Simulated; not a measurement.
**Converging the exciton binding of SnH5CN2Cl3 (Amm2) with the mesh**

Aim: see how the lowest exciton of SnH5CN2Cl3 (Amm2) moves with the mesh, and the price.

Calculated with an electronic-structure code; Bethe-Salpeter equation with static RPA screening on PBE, plane waves, PAW; PAW set soft_1.

### Step 1. Set-up

It takes space group Amm2 (No. 38, orthorhombic). The conventional cell has a = 6.040 Å, b = 7.718 Å, c = 8.308 Å, α = 90.00°, β = 90.00°, γ = 90.00°. Nearest to Sn lie 6 Cl at 2.74 to 3.03 Å. Nearest to H lie 1 N at 1.02 Å. Nearest to H lie 1 N at 1.01 Å. Nearest to H lie 1 C at 1.09 Å. Nearest to C lie 1 H at 1.09 Å and 2 N at 1.31 Å. Nearest to N lie 2 H at 1.01 to 1.02 Å and 1 C at 1.31 Å. Farther neighbours and most contacts between anions are not listed.

The cell and positions are those that the Materials Project relaxed with its own functionals (PBE, PBE+U or r2SCAN), kept fixed.

The rigid shift of the empty bands comes from a G0W0 run on this crystal that is not shown here.

### Step 2. 2×2×2 mesh, bands v10 to c8, scissors 1.068 eV, screening to 150 eV, broadening 0.15 eV

Optical absorption needs the electron-hole interaction, solved here in a basis of vertical transitions on the mesh. The screening is rebuilt for this mesh, statically, with 314 empty bands and 150 eV, which need not match the G0W0 run that gave the shift.

Input file input.yaml:

```yaml
crystal:
  lattice:
    - [6.040487, 0.0, 0.0]
    - [0.0, 3.859191, 4.153885]
    - [0.0, -3.859191, 4.153885]
  atoms:
    - { symbol: Sn, position: [0.5, 0.372251, 0.372251] }
    - { symbol: H, position: [0.205496, 0.725508, 0.725508] }
    - { symbol: H, position: [0.794504, 0.725508, 0.725508] }
    - { symbol: H, position: [0.329683, 0.916176, 0.916176] }
    - { symbol: H, position: [0.670317, 0.916176, 0.916176] }
    - { symbol: H, position: [0.0, 0.053322, 0.053322] }
    - { symbol: C, position: [0.0, 0.921717, 0.921717] }
    - { symbol: "N", position: [0.191086, 0.847581, 0.847581] }
    - { symbol: "N", position: [0.808914, 0.847581, 0.847581] }
    - { symbol: Cl, position: [0.5, 0.855812, 0.351215] }
    - { symbol: Cl, position: [0.5, 0.351215, 0.855812] }
    - { symbol: Cl, position: [0.0, 0.393951, 0.393951] }
kpoints:
  mp_grid: { grid: [2, 2, 2] }
hamiltonian:
  xc: pbe
  pseudopotentials: { kind: paw, paw: { folder: soft_1 } }
scf:
  occupations: { method: fixed }
gw:
  n_empty_bands: 314
  ecut_chi: 150
  qp_bands: [v1, c1]
  qp_kpoints: []
  bse:
    transition_bands: [v10, c8]
    qp_source: scissors
    spin: singlet
    broadening: 0.15
    e_max: 8
    de: 0.05
    n_excitons: 12
    scissors: 1.068
```

On the command line:

```console
> dft run input.yaml --threads 2 --pin off --max-ram 92160MiB --backend cuda --events-out ev --progress --plain --runs-dir out --devices 1 --max-vram 13GiB
```

Numbers of over 12 decimals in the logs are rounded to 6 here.

What it wrote:

```text
GPUs: using 1 of 1 available (devices: 1).
Engine: dft, x86_64-unknown-linux-gnu
Pseudopotentials: kind: paw
Pseudopotential: Sn, paw, valence charge 14, recommended cutoff 420 eV (normal), soft_1/Sn.paw
Pseudopotential: H, paw, valence charge 1, recommended cutoff 420 eV (normal), soft_1/H.paw
Pseudopotential: C, paw, valence charge 4, recommended cutoff 420 eV (normal), soft_1/C.paw
Pseudopotential: N, paw, valence charge 5, recommended cutoff 420 eV (normal), soft_1/N.paw
Pseudopotential: Cl, paw, valence charge 7, recommended cutoff 420 eV (normal), soft_1/Cl.paw
Functional definition: PBE
  parameter kappa = 0.804
  parameter beta = 0.066725
  exchange = pbe_x(kappa = kappa, mu = beta*pi^2/3)
  correlation = pbe_c(beta = beta)
device memory: the entry about to start is reckoned to put 1.7 GiB on a device that reports 42.2 GiB free (of which the cap on the GPU budget leaves the run 13.0 GiB)
GPU FFT provider: cuFFT
GPU libraries: cuBLAS 13.8.2, cuFFT 12.4.0, cuSOLVER 12.3.4
Crystal: 12 atoms, lattice volume = 193.666 Å³
Basis set: ecut = 420 eV, 3785 PW (Γ)
Bands: 39, of which v1, the nominal top of the filled ones, is band 27 counted from 1 (26 counted from 0)
Symmetry: 4 space group operations
Space group: Amm2 (ITA 38), of the structure as read, at distance tolerance 5.8e-5 Å
k-points: 6 of 8
Non-local potential: Sn, projectors of the file, l = 0: 2, l = 1: 2, l = 2: 2, l = 3: 1
Non-local potential: H, projectors of the file, l = 0: 2, l = 1: 1
Non-local potential: C, projectors of the file, l = 0: 2, l = 1: 2, l = 2: 1
Non-local potential: N, projectors of the file, l = 0: 2, l = 1: 2, l = 2: 1
Non-local potential: Cl, projectors of the file, l = 0: 2, l = 1: 2, l = 2: 1
PAW form: soft (Blöchl's): semilocal exchange-correlation on the pseudo side does not see the compensation charge
PAW one-centre angular grid: Sn, 590 points (default); XC on 64 Gauss nodes
PAW one-centre angular grid: H, 110 points (default); XC on 64 Gauss nodes
PAW one-centre angular grid: C, 110 points (default); XC on 64 Gauss nodes
PAW one-centre angular grid: N, 110 points (default); XC on 64 Gauss nodes
PAW one-centre angular grid: Cl, 110 points (default); XC on 64 Gauss nodes
Initial density: superposition of atomic densities (chi_scale 0.1, normalization cell), built separately for each of the 2 bonded fragments (scf.initial_density.interfragment_charge_transfer: auto; true builds it for the cell as a whole; a typed value also counts as a typed key of the start: scf.initial_density.chi_scale says what that changes, if anything)
Initial wavefunctions: pseudopotential atomic-orbital guess
GPU buffer pool allocated for 72000 grid points (all kernels)
GPU transforms: local potential and band sums: pruned to the plane-wave sphere, on 45×40×40
Functional: x = pbe(κ = 0.804, μ = 0.219515), c = pbe(β = 0.066725)
SCF iter   1: F=—  HF=-10369.682744 eV  |F-HF|=—  |Δ(HF+E_count)|=         —  Δρ=7.28e-2  dr2=8.74e0  ethr=3.10e-3  ⟨swp⟩=5.0  Hψ=906  notcnv=0  defer=54
preconditioner: auto → Resta (q_TF=auto, 2.205 Å⁻¹)  ε∞=2.9  [insulator: Δε(μ)=1.127 eV  Ē_g=12.339 eV  n_scr=28 (ndim 8)  ℏωp=16.9 eV  f_vac=0.051  ε∞_Penn≈2.9]
SCF iter   2: F=—  HF=-10367.264790 eV  |F-HF|=—  |Δ(HF+E_count)|=    2.42e0  Δρ=3.25e-2  dr2=1.38e0  ethr=3.10e-3  ⟨swp⟩=3.0  Hψ=529  notcnv=0  defer=59
SCF iter   3: F=—  HF=-10366.977137 eV  |F-HF|=—  |Δ(HF+E_count)|=   2.88e-1  Δρ=1.17e-2  dr2=2.27e-1  ethr=2.56e-3  ⟨swp⟩=2.0  Hψ=372  notcnv=0  defer=59
SCF iter   4: F=—  HF=-10366.954933 eV  |F-HF|=—  |Δ(HF+E_count)|=   2.22e-2  Δρ=2.76e-3  dr2=1.60e-2  ethr=4.20e-4  ⟨swp⟩=2.0  Hψ=341  notcnv=0  defer=60
SCF iter   5: F=—  HF=-10366.960270 eV  |F-HF|=—  |Δ(HF+E_count)|=   5.34e-3  Δρ=8.56e-4  dr2=1.74e-3  ethr=2.96e-5  ⟨swp⟩=2.0  Hψ=331  notcnv=0  defer=60
SCF iter   6: F=—  HF=-10366.961937 eV  |F-HF|=—  |Δ(HF+E_count)|=   1.67e-3  Δρ=1.46e-4  dr2=5.15e-5  ethr=3.23e-6  ⟨swp⟩=2.2  Hψ=355  notcnv=0  defer=60
SCF iter   7: F=—  HF=-10366.961966 eV  |F-HF|=—  |Δ(HF+E_count)|=   2.87e-5  Δρ=4.45e-5  dr2=4.80e-6  ethr=9.54e-8  ⟨swp⟩=2.0  Hψ=359  notcnv=0  defer=59
SCF iter   8: F=—  HF=-10366.961972 eV  |F-HF|=—  |Δ(HF+E_count)|=   6.37e-6  Δρ=1.02e-5  dr2=2.87e-7  ethr=8.89e-9  ⟨swp⟩=2.2  Hψ=303  notcnv=0  defer=59
SCF iter   9: F=-10366.961973 eV  HF=-10366.961973 eV  |F-HF|=2.08e-8  |Δ(HF+E_count)|=   4.16e-7  Δρ=2.36e-6  dr2=1.15e-8  ethr=1.85e-10  ⟨swp⟩=14.7  Hψ=1532  notcnv=0
SCF 1 converged in 9 iterations: F = -10366.961973 eV  dr2 = 1.15e-8
[...]
device memory: the entry about to start is reckoned to put 2.2 GiB on a device that reports 39.3 GiB free (of which the cap on the GPU budget leaves the run 13.0 GiB)
NSCF: frozen V_eff on 6 k-points
[...]
device memory: the entry about to start is reckoned to put 3.1 GiB on a device that reports 39.3 GiB free (of which the cap on the GPU budget leaves the run 13.0 GiB)
NSCF: frozen V_eff on 6 k-points
G₀W₀ screening: q 1/6
[... further progress lines ...]
BSE kernel: spin channel 1/1
BSE solve: spin channel 1/1
device memory: the entry about to start is reckoned to put 0.7 GiB on a device that reports 43.8 GiB free (of which the cap on the GPU budget leaves the run 13.0 GiB)
NSCF: frozen V_eff on 1 k-points
device memory: the entry about to start is reckoned to put 0.7 GiB on a device that reports 43.6 GiB free (of which the cap on the GPU budget leaves the run 13.0 GiB)
NSCF: frozen V_eff on 1 k-points
SCF converged after 9 iterations
Free energy (F): -10366.961973 eV
Harris-Foulkes:  -10366.961973 eV  (|F-HF|=2.08e-8)
Internal energy: -10366.961973 eV  (E = F + TS)
E sigma→0 (E₀):  -10366.961973 eV
Fermi energy:    2.726207 eV
--- Per-component energies (eV) ---
  E_band       = -412.269816
  E_kinetic    = 1038.467940
  E_local      = -3361.057209  (includes V_loc(G=0)·N_el)
  E_nonlocal   = 336.045655
  E_hartree    = 1323.349533
  E_xc         = -654.927117
  E_vxc        = -689.896928  (∫ρ·V_xc dr)
  E_paw        = -6705.472996  (= ΣΔE_a)
  E_vpaw       = -382.525205  (= ΣTr[D̂ρ^β])
  E_aug_tail   = -0.002679  (compensation charges beyond the density's cutoff)
  E_ewald      = -2343.365099
  E_smearing   = -0.000000  (= −TS)
  E_closure    = -0.000000  (closes the sum)
  Σ components = -10366.961973   (vs F -10366.961973, Δ=0.00e0)
--- Band table (eV; the first three rows and the last of 6) ---
  k-point 0: bands = [... 23 lower, 0.1023, 0.3613, 0.6110, 0.8246, 5.4829, 6.4660, 7.0798, 7.7506, ... 8 higher]
  k-point 1: bands = [... 23 lower, 0.5001, 0.5245, 0.7341, 1.0974, 4.9894, 5.5191, 6.6668, 7.3848, ... 8 higher]
  k-point 2: bands = [... 23 lower, 0.4163, 0.6277, 0.6805, 2.0850, 4.4968, 4.5121, 5.6514, 6.2296, ... 8 higher]
  k-point 5: bands = [... 23 lower, 0.3208, 0.7376, 0.9153, 2.7262, 3.9796, 4.3052, 4.3741, 5.7031, ... 8 higher]
--- G₀W₀: static screening alone, 8 q-points, 314 empty bands' worth ---
  eigenvalues of the whole cell's RPA ε∞ on this k-mesh (on a slab, of 1 + 4πα/V) = 8.5617, 9.9447, 10.1525; static W/v taken at q = 0 is 0.105057
  no quasiparticle row is asked (gw.qp_kpoints: []): no self-energy is formed
--- BSE, the full Hamiltonian: transition bands 18..35 (1-based), QP source scissors Δ = 1.0680 eV, η = 0.1500 eV ---
  direct gap over the transition bands E_g = 2.3214 eV
  independent-particle ε₂ (isotropic): the first peak in photon energy that reaches 0.5 of the largest value on the photon grid stands at 2.3500 eV
  singlet: D = 640 transitions (at most N_k N_v N_c = 8·10·8), matrices of 1.64 MB by symmetry, their asymmetry as assembled 1.41e-17
    solver: dense (640 poles)
    ε₂ (isotropic): the first peak in photon energy that reaches 0.5 of the largest value on the photon grid stands at 2.2000 eV
    lowest excitons Ω (binding E_g − Ω): Ω1 = 1.9035 eV (0.4178 eV) Ω2 = 2.1711 eV (0.1502 eV) Ω3 = 2.2382 eV (0.0832 eV)
```

Wall time 12 s (1 × NVIDIA H100 80GB HBM3 (shared by 6 runs) with 2 threads of AMD EPYC 7R13 (Zen 3), shared host); peak memory 1.4 GiB; 14 s of CPU time.

Numbers from this step:

```
RPA ε∞ on this mesh (eigenvalues)                              : 8.562, 9.945, 10.15
lowest singlet exciton                                         : 1.904 eV
binding of the lowest state below the direct gap               : 0.4178 eV
first strong exciton (over a fiftieth of the strongest listed) : 1.904 eV
direct gap of the transition levels                            : 2.321 eV
transitions in the window                                      : 640
```

The binding is 1.1 times the screened Coulomb term of one mesh cell (0.37 eV), so it is not shown settled.

The lowest singlet stands at 1.904 eV, 0.418 eV under the least direct gap on its mesh.

The ε₂ has structure finer than the step of the table below, so its rows give means over 0.5 eV, whole bins alone (the curve runs from 0 to 8 eV). Peaks (eV: height): BSE xx 1.90: 35.2, 3.15: 14.1, 4.25: 6.74; BSE yy 2.25: 37.7, 4.40: 6.80; BSE zz 2.15: 43.7, 3.15: 10.2, 4.50: 7.56; no interaction, no local fields xx 2.30: 21.8, 3.65: 18.4, 4.90: 15.1; no interaction, no local fields yy 2.70: 20.2, 3.50: 12.3, 3.95: 10.4, 4.95: 11.3.

Lorentzian half-width 0.15 eV; transition window only. Limits: finite bands, cutoff and mesh; no spin-orbit coupling; coarse k mesh; exciton not shown settled in the k mesh. Table of ε₂ by photon energy; means over each step:

| photon energy (eV) | BSE xx | BSE yy | BSE zz | no interaction, no local fields xx | no interaction, no local fields yy | no interaction, no local fields zz |
| --- | --- | --- | --- | --- | --- | --- |
| 0.5 | 0.299 | 0.192 | 0.247 | 0.115 | 0.0758 | 0.0961 |
| 1.0 | 0.984 | 0.534 | 0.706 | 0.304 | 0.182 | 0.234 |
| 1.5 | 5.87 | 1.70 | 2.45 | 0.850 | 0.395 | 0.524 |
| 2.0 | 20.8 | 15.4 | 22.9 | 5.95 | 1.12 | 1.63 |
| 2.5 | 3.26 | 14.1 | 11.8 | 11.4 | 9.21 | 13.6 |
| 3.0 | 7.95 | 5.13 | 6.44 | 2.31 | 7.96 | 7.14 |
| 3.5 | 3.86 | 5.18 | 5.94 | 10.2 | 8.71 | 11.0 |
| 4.0 | 4.06 | 2.84 | 2.52 | 4.74 | 7.21 | 8.48 |
| 4.5 | 2.84 | 5.71 | 5.20 | 3.96 | 3.32 | 3.38 |
| 5.0 | 1.63 | 1.93 | 2.20 | 9.64 | 8.22 | 8.42 |
| 5.5 | 3.03 | 1.29 | 1.77 | 4.63 | 5.71 | 5.55 |
| 6.0 | 1.55 | 0.782 | 1.05 | 2.86 | 5.25 | 6.13 |
| 6.5 | 0.755 | 1.14 | 1.12 | 2.65 | 1.15 | 1.54 |
| 7.0 | 0.848 | 1.59 | 1.08 | 1.71 | 0.837 | 1.18 |
| 7.5 | 0.600 | 0.922 | 2.53 | 1.33 | 1.51 | 1.10 |

### Step 3. 2×4×4 mesh, bands v10 to c8, scissors 1.068 eV, screening to 150 eV, broadening 0.15 eV

input.yaml: that of step 2 with these lines changed.

```diff
@@ -19,3 +19,3 @@
 kpoints:
-  mp_grid: { grid: [2, 2, 2] }
+  mp_grid: { grid: [2, 4, 4] }
 hamiltonian:
@@ -33,3 +33,3 @@
     qp_source: scissors
-    spin: singlet
+    spin: both
     broadening: 0.15
```

What it wrote:

```text
GPUs: using 1 of 1 available (devices: 1).
[...]
GPU FFT provider: cuFFT
GPU libraries: cuBLAS 13.8.2, cuFFT 12.4.0, cuSOLVER 12.3.4
Crystal: 12 atoms, lattice volume = 193.666 Å³
Basis set: ecut = 420 eV, 3785 PW (Γ)
Bands: 39, of which v1, the nominal top of the filled ones, is band 27 counted from 1 (26 counted from 0)
Symmetry: 4 space group operations
[...]
k-points: 14 of 32 (time reversal used)
[...]
GPU buffer pool allocated for 72000 grid points (all kernels)
[...]
SCF iter   1: F=—  HF=-10370.077236 eV  |F-HF|=—  |Δ(HF+E_count)|=         —  Δρ=7.28e-2  dr2=8.82e0  ethr=3.10e-3  ⟨swp⟩=5.0  Hψ=2085  notcnv=0  defer=130
[...]
SCF iter   9: F=-10367.321137 eV  HF=-10367.321137 eV  |F-HF|=2.31e-8  |Δ(HF+E_count)|=   4.96e-7  Δρ=2.14e-6  dr2=1.01e-8  ethr=1.85e-10  ⟨swp⟩=14.7  Hψ=3460  notcnv=0
SCF 1 converged in 9 iterations: F = -10367.321137 eV  dr2 = 1.01e-8
[...]
E sigma→0 (E₀):  -10367.321137 eV
Fermi energy:    2.715889 eV
[...]
--- Band table (eV; the first three rows and the last of 14) ---
  k-point 0: bands = [... 23 lower, 0.0317, 0.3217, 0.6245, 0.8384, 5.4681, 6.4474, 7.1127, 7.7477, ... 8 higher]
  k-point 1: bands = [... 23 lower, 0.0914, 0.3535, 0.6645, 0.8065, 5.4839, 6.4186, 6.8337, 6.8726, ... 8 higher]
  k-point 2: bands = [... 23 lower, 0.4517, 0.5329, 0.7477, 1.0570, 5.0118, 5.5049, 6.6972, 7.3783, ... 8 higher]
  k-point 13: bands = [... 23 lower, 0.2460, 0.7325, 0.9171, 2.7159, 4.0136, 4.3261, 4.3975, 5.6892, ... 8 higher]
--- G₀W₀: static screening alone, 32 q-points, 314 empty bands' worth ---
[...]
no quasiparticle row is asked (gw.qp_kpoints: []): no self-energy is formed
[...]
direct gap over the transition bands E_g = 2.3657 eV
[...]
solver: dense (2560 poles)
[...]
triplet (exchange-off; dark — its exciton energies are the physical product): D = 2560 transitions (at most N_k N_v N_c = 32·10·8), matrices of 26.28 MB by symmetry, their asymmetry as assembled 1.04e-17
    solver: dense (2560 poles)
[...]
[key lines of the parts left out:]
SCF converged after 9 iterations
Free energy (F): -10367.321137 eV
```

Run time: 35 s. Hardware: 1 × NVIDIA H100 80GB HBM3 (shared by 6 runs) with 2 threads; peak memory 2 GiB.

Numbers from this step:

* RPA ε∞ on this mesh (eigenvalues): 4.949, 5.535, 7.390
* lowest singlet exciton: 1.983 eV
* binding of the lowest state below the direct gap: 0.3830 eV
* first strong exciton (over a fiftieth of the strongest listed): 1.983 eV
* direct gap of the transition levels: 2.366 eV
* transitions in the window: 2560
* lowest triplet exciton: 1.860 eV
* triplet binding: 0.5057 eV

The binding is 1.00 times the screened Coulomb term of one mesh cell (0.38 eV), so it is not shown settled.

The lowest singlet stands at 1.983 eV, 0.383 eV under the least direct gap on its mesh; the first exciton run gave 1.904 eV and 0.418 eV.

(Continued in part 2 of 2.)

[Paths, hosts, dates, memory and timing lines, banners, echoed tables and standing remarks are left out of the program output.]

[Logs are printed without paths, hosts, clocks, repeated set-up lines and the standing remarks that a program may print on its own settings, such as how far it seeks lower states.]

[Runs of the session that timed out or met a known fault of the program may be left out.]

[Cells called generated may have been cut or substituted from an entry of the Crystallography Open Database or the Materials Project.]

[Hosts, paths, dates, database ids (printed as entryN), source tags and the programs' standing remarks are cut or masked in the printed files.]
